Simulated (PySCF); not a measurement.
Gas-phase reaction: 3 Al(CH3)Cl2 + 3 C4H2 = 3 AlCl2 + 5 C3H3 (propargyl)

Method: PySCF energies plus ideal-gas RRHO corrections (1 bar). † marks an energy on the PBE0/def2-TZVP geometry and frequencies; other levels use their own. MP2 freezes the core. 6-31G* has spherical d functions here. Open shells (unrestricted): AlCl2 (multiplicity 2), C3H3 (propargyl) (multiplicity 2); the rest are closed-shell singlets. Al(CH3)Cl2: computed as isolated molecules; such fragments, hydroxides, amides, oligomers or adducts are transient or little studied in the gas. MP2 isn't extrapolated to the basis-set limit. Warning, spin contamination: C3H3 (propargyl) (HF/6-31G*, MP2/def2-TZVPP†).

HF/6-31G* gives ΔH°(298 K) = 477 kJ.

### Question
What do PBE/def2-SVP, MP2/def2-TZVPP†, ωB97X-V/def2-TZVP† give?

### Answer
PBE/def2-SVP: 894 kJ; MP2/def2-TZVPP†: 1226 kJ; ωB97X-V/def2-TZVP†: 947 kJ. For scale, ΔH°(298 K) is 477 kJ at this level, 974 kJ at ωB97M-V/def2-TZVP†, and runs from 477 to 1226 kJ over the 19 levels computed († marks an energy on the PBE0/def2-TZVP geometry).
